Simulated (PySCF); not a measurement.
Gas-phase reaction: 2 ZnCl2 + 3 CF3 → 2 ZnF2 + C2F5 + CCl4

Method: PySCF energies plus ideal-gas RRHO corrections (1 bar). † marks an energy on the PBE0/def2-TZVP geometry and frequencies; other levels use their own. MP2 and CCSD(T) freeze the core. Open shells (unrestricted): CF3 (multiplicity 2), C2F5 (multiplicity 2); the rest are closed-shell singlets. Zn: all electrons, no relativistic terms. C2F5: computed as isolated molecules; such fragments, hydroxides, amides, oligomers or adducts are transient or little studied in the gas. MP2 isn't extrapolated to the basis-set limit; its ΔH°(298 K) is -7.4 kJ in def2-SVP and -71.4 kJ in def2-TZVPP. CCSD(T) isn't extrapolated to the basis-set limit. The harmonic model lacks anharmonicity and excited electronic states, which grow with temperature; levels with a mode under 35 cm⁻¹ are left out. Internal rotation in C2F5 is treated as a harmonic vibration of one conformer, which makes the entropy rough. Soft modes under 120 cm⁻¹ make the harmonic entropy rough for ZnCl2.

```tsv
level	ΔE electronic, kJ	ΔH°(298 K), kJ	ΔS°(298 K), J/K	ΔG°(600 K), kJ
CCSD(T)/def2-SVP†	15	14	-191	126
MP2/def2-TZVPP†	-71	-71	-191	41
PBE/def2-SVP	33	32	-189	143
PBE0/def2-QZVP†	-1	-1	-191	111
PBE0/def2-SVP†	75	74	-191	186
r2SCAN/def2-TZVP†	12	12	-191	124
ωB97M-V/def2-TZVP†	-36	-37	-191	75
ωB97X-V/def2-TZVP†	-27	-28	-191	84
```
ΔH° is lowest at MP2/def2-TZVPP† and highest at PBE0/def2-SVP†. No reference value is set beside these.
